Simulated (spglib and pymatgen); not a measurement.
The cell below is in an arbitrary setting: basis, origin, orientation and order of atoms are not standard.

```xyz
12
Lattice="4.3191 4.3191 0.0000 0.0000 -4.3191 -5.7569 -4.3191 4.3191 5.7569" Properties=species:S:1:pos:R:3 pbc="T T T"
B     -0.7464     0.5610    -1.6559
B      1.4131    -1.5985    -4.5344
H      1.3311     3.7161     0.5225
H     -1.9105     2.8026     1.9226
H      0.4176    -1.6806    -3.8344
H     -0.6644     1.5565    -0.9559
H     -0.8285    -0.4345    -0.9559
H     -2.8239     1.7251     0.5225
H      0.2491     0.4789    -2.3560
H     -1.7419     4.9622     3.4010
Na     3.5727     0.5610    -4.5344
Na     1.4131     2.7206    -1.6559
```

Q: Find the space group, the conventional cell and the occupied Wyckoff positions.

A: Tetragonal, point group -42m, Pearson symbol tP12; the primitive cell holds 12 atoms. Sites, in one of the equivalent choices of origin:

Space group P-42₁c (No. 114); a = b = 4.319 Å, c = 5.757 Å, α = β = γ = 90.00°

```tsv
atom	site	symmetry	x	y	z
Na	2a	-4..	0.0000	0.0000	0.0000
B	2b	-4..	0.0000	0.0000	0.5000
H	8e	1	0.2305	0.0190	0.6216
```

Coordinates from mp-1101862 of the Materials Project (computed, not measured). (spglib and pymatgen; tolerance 0.01 Å.)
